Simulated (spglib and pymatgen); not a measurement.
Space group Cmcm (No. 63); a = 3.9246 Å, b = 15.9403 Å, c = 3.8384 Å, α = β = γ = 90.00°

| atom | site | symmetry | x | y | z |
|---|---|---|---|---|---|
| Lu | 4c | m2m | 0.0000 | 0.1056 | 0.2500 |
| Ge | 4c | m2m | 0.0000 | 0.7449 | 0.2500 |
| Ge | 4c | m2m | 0.0000 | 0.4488 | 0.2500 |

Question: Decompose the zone-centre vibrations into irreducible representations and say which are IR or Raman active.

Answer: Point group mmm, 6 atoms in the primitive cell, 18 modes. Γ = 3Ag + 3B1g + 3B3g + 3B1u + 3B2u + 3B3u. Acoustic: B1u + B2u + B3u. IR active: 2B1u + 2B2u + 2B3u. Raman active: 3Ag + 3B1g + 3B3g. Silent: none. (Labels as in phonopy's character tables, standard setting.)

Coordinates from mp-973906 of the Materials Project (computed, not measured). Worked out with spglib and pymatgen to 0.01 Å.
